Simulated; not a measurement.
**Quick settings and what they miss: LaAl2Cu3 (P1, 6 atoms in the cell)**

Self-consistent single point.

```
CELL_PARAMETERS angstrom
      2.68317    -4.50615     0.00000
      2.68317     4.50615     0.00000
      0.00000     0.00000     4.16340
ATOMIC_POSITIONS crystal
  La 0.00573 0.98585 0.02300
  Al 0.51747 0.01174 0.50002
  Al 0.99176 0.50971 0.50529
  Cu 0.66325 0.33236 0.00219
  Cu 0.32272 0.65793 0.98294
  Cu 0.49908 0.50240 0.48656
```

Level of theory: PBEsol, PAW files made with PBE (plane waves).

Base settings: basis.ecutwfc = 420 eV; kpoints.mp_grid.grid = 6 6 7; hamiltonian.xc = pbesol; hamiltonian.pseudopotentials = {kind: paw} (the program's default PAW files); scf.occupations.method = fermi_dirac; scf.occupations.width = 0.1 eV.

Tight run (finer mesh or higher cutoff; not a proven limit): basis.ecutwfc: 420 eV → 590 eV; kpoints.mp_grid.grid: 6 6 7 → 9 9 10; scf.convergence.dr2_threshold: default (1e-07 eV) → 1e-09 eV. It gave Fermi level (on the code's own zero) 12.09 eV; pressure -1.18 GPa; largest force (vector length) 1.081 eV/Å.

Quick runs, as changes from the base:
- A: the base itself
- B: kpoints.mp_grid.grid: 6 6 7 → 4 4 4
- C: basis.ecutwfc: 420 eV → 210 eV; kpoints.mp_grid.grid: 6 6 7 → 4 4 4; hamiltonian.xc: pbesol → lda; scf.occupations.width: 0.1 eV → 0.2 eV; scf.convergence.dr2_threshold: default (1e-07 eV) → 0.0001 eV [LDA (PW92)]
- D: basis.ecutwfc: 420 eV → 295 eV; kpoints.mp_grid.grid: 6 6 7 → 4 4 4; scf.occupations.width: 0.1 eV → 0.2 eV; scf.convergence.dr2_threshold: default (1e-07 eV) → 0.0001 eV
- E: basis.ecutwfc: 420 eV → 210 eV; kpoints.mp_grid.grid: 6 6 7 → 8 8 8; scf.convergence.dr2_threshold: default (1e-07 eV) → 0.0001 eV
- F: basis.ecutwfc: 420 eV → 335 eV; kpoints.mp_grid.grid: 6 6 7 → 2 2 2

Energies are extrapolated to zero smearing width, which holds to low order in the width alone.

Dashes: time of B, C, D, F, under 30 s; energy of C, another energy zero.

† marks runs with another functional, U, potentials or spin treatment: their distance from the tight run is not a convergence error alone.

The count of work is k-points × plane waves × bands × iterations; it is no time. Core times come from one kind of shared machine and are given to one figure; runs under 30 s give none.

Pressures in the table are the program's without its Pulay estimate, at a fixed set of plane waves; the tight run's value above holds the estimate.

The starting cell comes from a database of computed structures (which also holds hypothetical and non-ambient phases and stackings), without a prior relaxation at this level. Its atoms were displaced at random from the sites of space group no. 65. Spin polarisation is off. In the base run, forces exceed 1 eV/Å.

| run | energy less tight (meV/atom) | pressure less tight (GPa) | largest miss in a force vector (eV/Å) | count of work / tight | core time / tight (rough) |
|---|---|---|---|---|---|
| A | 3.5 | -0.05 | 0.020 | 0.16 | 0.2 |
| B | 8.6 | -0.07 | 0.036 | 0.046 | – |
| C† | – | -168.62 | 0.409 | 0.012 | – |
| D | 129.9 | -9.84 | 0.045 | 0.019 | – |
| E | 3526.9 | -166.47 | 0.395 | 0.096 | 0.2 |
| F | 44.3 | -1.97 | 0.169 | 0.0068 | – |

Among the runs at the tight run's level, the energy misses run from 3.5 to 3526.9 meV/atom.

Keys are those of the program.
